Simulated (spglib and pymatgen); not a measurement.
## NaSbF6: a form to analyse

This cell was written in a non-standard basis with a shifted origin.

```xyz
32
Lattice="-11.3379 0.1380 3.3237 7.3004 -0.9875 3.9416 0.4580 8.2529 1.2194" Properties=species:S:1:pos:R:3 pbc="T T T"
F     -2.4261     3.3287     1.8054
F      6.3569     0.5506     4.0519
F     -4.4708     2.4366     5.3689
F     -8.4013     3.3332     4.0183
F     -0.3467     4.5876     3.0235
F     -6.2087     0.3949     4.9779
F     -6.3931     4.5772     5.3645
F     -1.9174     4.7330     6.9718
F      5.8035     4.7039     4.7739
F     -0.1623     0.4053     2.6369
F     -2.5597     0.6625     6.1389
F      2.4781     0.9963     2.4924
F      0.0913    -0.0769     5.3007
F     -7.2096     6.9645     4.3763
F      0.8919     2.3032     4.2582
F     -3.7875     0.3687     3.7413
F      0.6455     3.9265     6.6208
F      3.3741     4.5846     5.9891
F     -2.7761     4.4683     4.2386
F      2.3819     5.2457     2.3918
F     -1.8469     6.8311     3.2656
F      2.1355     6.8690     4.7543
F     -3.8397     6.8736     6.9673
F      2.7318     0.5141     5.1562
Na    -2.3655     0.9534     1.9258
Na     1.5137     4.5861     4.5063
Na    -8.0344     1.0224     3.5876
Na    -4.1552     4.6551     6.1681
Sb    -7.8054     5.1489     4.1973
Sb     1.2847     0.4597     3.8966
Sb    -4.3842     0.5287     5.5584
Sb    -2.1365     5.0799     2.5355
```

### Question
Reduce this cell to its standard setting and name the space group.

### Answer
Cubic, point group m-3, Pearson symbol cP32; the primitive cell holds 32 atoms. Sites, in one of the equivalent choices of origin:

Space group Pa-3 (No. 205); a = b = c = 8.355 Å, α = β = γ = 90.00°

```
atom  site  symmetry       x       y       z
----  ----  --------  ------  ------  ------
Na      4b      .-3.  0.5000  0.5000  0.5000
Sb      4a      .-3.  0.0000  0.0000  0.0000
F      24d         1  0.0467  0.2783  0.4621
```

Coordinates from mp-1200829 of the Materials Project (computed, not measured). Analysis: spglib and pymatgen, 0.01 Å.
